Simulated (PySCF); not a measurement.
CH3BrF2Si, SMILES Br[Si](F)(F)C. Geometry: PBE-D3(BJ)/def2-SVP.

Computed equilibrium geometry at PBE-D3(BJ)/def2-SVP (PySCF confirms it by a frequency run) as bond lengths and angles, and its point group:
point group Cs.
Atoms: C1 Si2 F3 F4 Br5 H6 H7 H8. Bond lengths (Å): C1–Si2 1.851, C1–H6 1.108, C1–H7 1.108, C1–H8 1.109, Si2–F3 1.626, Si2–F4 1.626, Si2–Br5 2.216. Angles (°): Si2–C1–H6 110.3, Si2–C1–H7 110.3, Si2–C1–H8 110.1, H6–C1–H7 108.5, H6–C1–H8 108.7, H7–C1–H8 108.7, C1–Si2–F3 110.9, C1–Si2–F4 110.9, C1–Si2–Br5 112.3, F3–Si2–F4 106.3, F3–Si2–Br5 108.1, F4–Si2–Br5 108.1.
Charge 0, spin multiplicity 1.
